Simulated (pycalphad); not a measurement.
Source of the numbers: pycalphad with the COST 507 light-alloy database (1999); pressure 1 atm. The database dates from 1999; later assessments differ in places, in temperatures and in the compounds included. Amounts are mole fractions of atoms. Diffusion is slow at the low end, where real alloys seldom reach equilibrium.

### Question
Give the equilibrium state of Ti-10.35Ta (at.%) at 700 K.

### Answer
```
T = 700.00 K, P = 101325 Pa, N = 1 mol of atoms
G = -27719 J/mol, H = 11786 J/mol, S = 56.44 J/(mol K)  (SER reference)
chemical potentials (J/mol): Ti -26870, Ta -35066
phase             fraction      x(Ti)      x(Ta)
HCP_A3              0.8941     0.9802     0.0198
BCC_A2              0.1059     0.1893     0.8107
```

BCC_A2 is bcc; HCP_A3 is hcp.
